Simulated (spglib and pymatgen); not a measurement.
## ErCu4Ag: a form to analyse

```cif
data_Ag4Cu16Er4
_chemical_formula_sum 'Er4 Cu16 Ag4'
_space_group_name_H-M_alt 'F-43m'
_space_group_IT_number 216
_space_group_name_Hall 'F -4 2 3'
_cell_length_a 7.03816
_cell_length_b 7.03816
_cell_length_c 7.03816
_cell_angle_alpha 90.000
_cell_angle_beta 90.000
_cell_angle_gamma 90.000
loop_
_atom_site_label
_atom_site_type_symbol
_atom_site_symmetry_multiplicity
_atom_site_Wyckoff_symbol
_atom_site_fract_x
_atom_site_fract_y
_atom_site_fract_z
_atom_site_occupancy
Er1 Er 4 a 0.00000 0.00000 0.00000 1
Cu1 Cu 16 e 0.37575 0.37575 0.37575 1
Ag1 Ag 4 d 0.75000 0.75000 0.75000 1
```

Compute the powder pattern for Cu Kα radiation (λ = 1.54184 Å).

Simulated powder pattern, Cu Kα, λ = 1.54184 Å (kinematic, ideal powder, no thermal factors, no anomalous dispersion; the 30 strongest lines at most, above 1 %, up to 2θ = 90°):

| 2θ (°) | d (Å) | I/Imax (%) | hkl |
|---|---|---|---|
| 21.87 | 4.063 | 7.5 | (111) |
| 25.31 | 3.519 | 2.7 | (200) |
| 36.10 | 2.488 | 55 | (220) |
| 42.60 | 2.122 | 100 | (311) |
| 44.60 | 2.032 | 20 | (222) |
| 57.04 | 1.615 | 2.3 | (331) |
| 58.66 | 1.574 | 1.2 | (420) |
| 64.91 | 1.437 | 19 | (422) |
| 69.38 | 1.354 | 30 | (511)+(333) |
| 76.58 | 1.244 | 22 | (440) |
| 80.78 | 1.190 | 1.8 | (531) |
| 87.70 | 1.113 | 8.7 | (620) |

Structure: Materials Project mp-1077498, relaxed with DFT. Worked out with spglib and pymatgen to 0.01 Å.
